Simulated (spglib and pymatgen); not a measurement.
# Nb(SeI)$_{2}$ in C2/m

Space group C2/m (No. 12); a = 7.262 Å, b = 12.153 Å, c = 7.921 Å, α = 90.00°, β = 110.95°, γ = 90.00°

```csv
atom,site,symmetry,x,y,z
Nb,4g,2,0.0000,0.1212,0.0000
Se,4i,m,0.1319,0.0000,0.2970
Se,4i,m,0.3203,0.0000,0.1187
I,8j,1,0.2718,0.2964,0.2249
```

Question: Expand the sites to the full conventional cell.

Answer: 20 atoms, in fractional coordinates:

```tsv
atom	x	y	z
Nb	0.0000	0.1212	0.0000
Nb	0.0000	0.8788	0.0000
Nb	0.5000	0.3788	0.0000
Nb	0.5000	0.6212	0.0000
Se	0.1319	0.0000	0.2970
Se	0.3681	0.5000	0.7030
Se	0.6319	0.5000	0.2970
Se	0.8681	0.0000	0.7030
Se	0.1797	0.5000	0.8813
Se	0.3203	0.0000	0.1187
Se	0.6797	0.0000	0.8813
Se	0.8203	0.5000	0.1187
I	0.2282	0.2036	0.7751
I	0.2282	0.7964	0.7751
I	0.2718	0.2964	0.2249
I	0.2718	0.7036	0.2249
I	0.7282	0.2964	0.7751
I	0.7282	0.7036	0.7751
I	0.7718	0.2036	0.2249
I	0.7718	0.7964	0.2249
```

The structure is the DFT-relaxed one (GGA, GGA+U or r2SCAN) of Materials Project entry mp-1205627. Worked out with spglib and pymatgen to 0.01 Å.
